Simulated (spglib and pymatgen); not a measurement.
**TaS3 structure problem**

```
CELL_PARAMETERS angstrom
      9.76309     0.00000     0.00000
      0.00000     3.36249     0.00000
     -4.78847     0.00000    14.30077
ATOMIC_POSITIONS crystal
  Ta 0.47750 0.75000 0.11630
  Ta 0.52250 0.25000 0.88370
  Ta 0.10990 0.75000 0.79670
  Ta 0.89010 0.25000 0.20330
  Ta 0.15580 0.75000 0.45860
  Ta 0.84420 0.25000 0.54140
  S  0.37550 0.75000 0.93580
  S  0.62450 0.25000 0.06420
  S  0.72280 0.75000 0.90380
  S  0.27720 0.25000 0.09620
  S  0.56500 0.75000 0.77130
  S  0.43500 0.25000 0.22870
  S  0.91050 0.75000 0.08870
  S  0.08950 0.25000 0.91130
  S  0.08640 0.75000 0.27890
  S  0.91360 0.25000 0.72110
  S  0.72720 0.75000 0.24470
  S  0.27280 0.25000 0.75530
  S  0.66960 0.75000 0.56860
  S  0.33040 0.25000 0.43140
  S  0.04140 0.75000 0.59240
  S  0.95860 0.25000 0.40760
  S  0.67910 0.75000 0.43400
  S  0.32090 0.25000 0.56600
```

Question: What is the symmetry of this crystal? Give space group, standard cell and sites.

Answer: Monoclinic, point group 2/m, Pearson symbol mP24; the primitive cell holds 24 atoms. Sites, in one of the equivalent choices of origin:

Space group P2₁/m (No. 11); a = 9.763 Å, b = 3.362 Å, c = 15.081 Å, α = 90.00°, β = 108.51°, γ = 90.00°

```json
[
 {"atom": "Ta", "site": "2e", "symmetry": "m", "x": "0.4775", "y": "0.7500", "z": "0.1163"},
 {"atom": "Ta", "site": "2e", "symmetry": "m", "x": "0.8901", "y": "0.2500", "z": "0.2033"},
 {"atom": "Ta", "site": "2e", "symmetry": "m", "x": "0.1558", "y": "0.7500", "z": "0.4586"},
 {"atom": "S", "site": "2e", "symmetry": "m", "x": "0.6245", "y": "0.2500", "z": "0.0642"},
 {"atom": "S", "site": "2e", "symmetry": "m", "x": "0.2772", "y": "0.2500", "z": "0.0962"},
 {"atom": "S", "site": "2e", "symmetry": "m", "x": "0.4350", "y": "0.2500", "z": "0.2287"},
 {"atom": "S", "site": "2e", "symmetry": "m", "x": "0.0895", "y": "0.2500", "z": "0.9113"},
 {"atom": "S", "site": "2e", "symmetry": "m", "x": "0.0864", "y": "0.7500", "z": "0.2789"},
 {"atom": "S", "site": "2e", "symmetry": "m", "x": "0.2728", "y": "0.2500", "z": "0.7553"},
 {"atom": "S", "site": "2e", "symmetry": "m", "x": "0.3304", "y": "0.2500", "z": "0.4314"},
 {"atom": "S", "site": "2e", "symmetry": "m", "x": "0.0414", "y": "0.7500", "z": "0.5924"},
 {"atom": "S", "site": "2e", "symmetry": "m", "x": "0.3209", "y": "0.2500", "z": "0.5660"}
]
```

Coordinates from mp-30527 of the Materials Project (computed, not measured). By spglib and pymatgen, symprec 0.01 Å.
